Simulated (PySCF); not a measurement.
C4H9O, SMILES C(C[CH2])CO, multiplicity 2.

Coordinates come from a PBE-D3(BJ)/def2-SVP optimisation. The isomer is the one that the SMILES or the coordinates give; other isomers of the formula were not compared. One conformer was computed; it need not be the lowest.

These are PBE-D3(BJ)/def2-SVP in PySCF values and carry that method's errors.

Harmonic, unscaled wavenumbers; measured fundamentals usually lie a few per cent lower.

| mode | ν (cm⁻¹) | IR (km/mol) | moving atoms (share of kinetic energy) |
|---|---|---|---|
| 1 | 107 | 3.3 | C 39 %, H 38 %, O 23 % |
| 2 | 138 | 0.7 | H 50 %, C 42 %, O 8 % |
| 3 | 148 | 2.6 | H 83 %, C 15 % |
| 4 | 244 | 6.8 | H 48 %, C 43 %, O 9 % |
| 5 | 317 | 70.6 | H 80 %, C 15 % |
| 6 | 355 | 43.3 | C 41 %, H 37 %, O 22 % |
| 7 | 461 | 6.9 | H 51 %, C 32 %, O 17 % |
| 8 | 503 | 34.2 | H 60 %, C 32 %, O 8 % |
| 9 | 763 | 1.5 | H 76 %, C 23 % |
| 10 | 788 | 6.6 | H 69 %, C 29 % |
| 11 | 877 | 1.7 | H 56 %, C 43 % |
| 12 | 932 | 3.7 | H 62 %, C 37 % |
| 13 | 1010 | 10.3 | C 54 %, H 43 % |
| 14 | 1063 | 99.0 | H 52 %, C 30 %, O 19 % |
| 15 | 1088 | 1.2 | C 56 %, H 41 % |
| 16 | 1094 | 26.3 | C 43 %, H 40 %, O 17 % |
| 17 | 1140 | 1.6 | H 70 %, C 30 % |
| 18 | 1173 | 2.7 | H 69 %, C 31 % |
| 19 | 1257 | 7.8 | H 81 %, C 18 % |
| 20 | 1271 | 0.7 | H 73 %, C 26 % |
| 21 | 1308 | 1.7 | H 71 %, C 28 % |
| 22 | 1346 | 8.2 | H 72 %, C 23 % |
| 23 | 1365 | 27.6 | H 76 %, C 22 % |
| 24 | 1380 | 22.8 | H 89 %, C 10 % |
| 25 | 1393 | 0.5 | H 80 %, C 20 % |
| 26 | 1417 | 1.8 | H 90 %, C 10 % |
| 27 | 1440 | 1.2 | H 91 %, C 9 % |
| 28 | 2865 | 27.4 | H 93 % |
| 29 | 2890 | 61.8 | H 94 % |
| 30 | 2942 | 21.6 | H 94 % |
| 31 | 2972 | 24.0 | H 92 % |
| 32 | 2997 | 22.4 | H 92 %, C 8 % |
| 33 | 3022 | 41.0 | H 91 %, C 9 % |
| 34 | 3072 | 11.4 | H 95 % |
| 35 | 3185 | 9.3 | H 89 %, C 11 % |
| 36 | 3698 | 14.8 | H 94 % |
